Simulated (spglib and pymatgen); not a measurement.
Space group C2/m (No. 12); a = 10.592 Å, b = 3.939 Å, c = 6.765 Å, α = 90.00°, β = 129.44°, γ = 90.00°

```json
[
 {"atom": "Tb", "site": "4i", "symmetry": "m", "x": "0.0591", "y": "0.0000", "z": "0.7942"},
 {"atom": "Fe", "site": "4i", "symmetry": "m", "x": "0.2995", "y": "0.0000", "z": "0.4054"},
 {"atom": "Si", "site": "4i", "symmetry": "m", "x": "0.1634", "y": "0.5000", "z": "0.2191"},
 {"atom": "C", "site": "2d", "symmetry": "2/m", "x": "0.0000", "y": "0.5000", "z": "0.5000"}
]
```

Do the factor-group analysis of the Γ-point phonons.

Point group 2/m, 7 atoms in the primitive cell, 21 modes. Γ = 6Ag + 3Bg + 4Au + 8Bu. Acoustic: Au + 2Bu. IR active: 3Au + 6Bu. Raman active: 6Ag + 3Bg. Silent: none. (Labels as in phonopy's character tables, standard setting.)

State what symmetry allows for the dielectric, piezoelectric and elastic tensors.


| Quantity | Value |
|---|---|
| Point group | 2/m |
| Centre of inversion | yes |
| Chiral (Sohncke) group | no |
| Spontaneous polarisation | forbidden |
| Dielectric tensor | 4 independent; non-zero ε11, ε22, ε33, ε13 |
| Piezoelectric tensor | all zero |
| Elastic tensor | 13 independent; non-zero C11, C12, C13, C15, C22, C23, C25, C33, C35, C44, C46, C55, C66 |

(Cartesian frame: b along y, a along x; Voigt indices.)

Structure: Materials Project mp-6624, relaxed with DFT. (spglib and pymatgen; tolerance 0.01 Å.)
